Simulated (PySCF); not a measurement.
Gas-phase reaction: 2 B(CH3)3 + H2BNH2 → 3 BH2 + 5 CH3 + HNC

Method: PySCF energies plus ideal-gas RRHO corrections (1 bar). S°(298 K) at PBE0/def2-TZVP differs from the NASA 1993 table for BH2 (+14 J/mol/K); whether the harmonic model or the table's entry is off was not settled. † marks an energy on the PBE0/def2-TZVP geometry and frequencies; other levels use their own. MP2 freezes the core. 6-31G* has spherical d functions here. Open shells (unrestricted): BH2 (multiplicity 2), CH3 (multiplicity 2); the rest are closed-shell singlets. B3LYP is the form with VWN-RPA correlation. Methyl groups turn as free rotors in B(CH3)3. H2BNH2: computed as isolated molecules; such fragments, hydroxides, amides, oligomers or adducts are transient or little studied in the gas. MP2 isn't extrapolated to the basis-set limit; its ΔH°(298 K) is 2205.1 kJ in def2-SVP and 2227.8 kJ in def2-TZVPP. The harmonic model lacks anharmonicity and excited electronic states, which grow with temperature; levels with a mode under 35 cm⁻¹ are left out.

```json
[
 {"level": "B3LYP/6-31G*", "ΔE electronic, kJ": "2278", "ΔH°(298 K), kJ": "2151", "ΔS°(298 K), J/K": "903", "ΔG°(1800 K), kJ": "470"},
 {"level": "B3LYP/def2-TZVP†", "ΔE electronic, kJ": "2228", "ΔH°(298 K), kJ": "2103", "ΔS°(298 K), J/K": "897", "ΔG°(1800 K), kJ": "438"},
 {"level": "BLYP/def2-TZVP†", "ΔE electronic, kJ": "2182", "ΔH°(298 K), kJ": "2057", "ΔS°(298 K), J/K": "897", "ΔG°(1800 K), kJ": "392"},
 {"level": "MP2/def2-TZVPP†", "ΔE electronic, kJ": "2353", "ΔH°(298 K), kJ": "2228", "ΔS°(298 K), J/K": "897", "ΔG°(1800 K), kJ": "563"},
 {"level": "PBE/def2-SVP", "ΔE electronic, kJ": "2415", "ΔH°(298 K), kJ": "2295", "ΔS°(298 K), J/K": "900", "ΔG°(1800 K), kJ": "632"},
 {"level": "PBE0/def2-QZVP†", "ΔE electronic, kJ": "2334", "ΔH°(298 K), kJ": "2209", "ΔS°(298 K), J/K": "897", "ΔG°(1800 K), kJ": "544"},
 {"level": "PBE0/def2-TZVP", "ΔE electronic, kJ": "2333", "ΔH°(298 K), kJ": "2208", "ΔS°(298 K), J/K": "897", "ΔG°(1800 K), kJ": "543"}
]
```
ΔH° is lowest at BLYP/def2-TZVP† and highest at PBE/def2-SVP. No reference value is set beside these.
